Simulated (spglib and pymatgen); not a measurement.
Space group Cmcm (No. 63); a = 4.387 Å, b = 17.123 Å, c = 11.610 Å, α = β = γ = 90.00°

| atom | site | symmetry | x | y | z |
|---|---|---|---|---|---|
| Cs | 4c | m2m | 0.0000 | 0.7462 | 0.2500 |
| Tm | 4a | 2/m.. | 0.0000 | 0.0000 | 0.0000 |
| Zn | 4c | m2m | 0.0000 | 0.4619 | 0.2500 |
| Te | 8f | m.. | 0.0000 | 0.3817 | 0.0563 |
| Te | 4c | m2m | 0.0000 | 0.0579 | 0.2500 |

Task: Decompose the zone-centre vibrations into irreducible representations and say which are IR or Raman active.

Result: Point group mmm, 12 atoms in the primitive cell, 36 modes. Γ = 5Ag + 4B1g + B2g + 5B3g + 2Au + 7B1u + 7B2u + 5B3u. Acoustic: B1u + B2u + B3u. IR active: 6B1u + 6B2u + 4B3u. Raman active: 5Ag + 4B1g + B2g + 5B3g. Silent: 2Au. (Labels as in phonopy's character tables, standard setting.)

Structure: Materials Project mp-1103187, relaxed with DFT. Worked out with spglib and pymatgen to 0.01 Å.
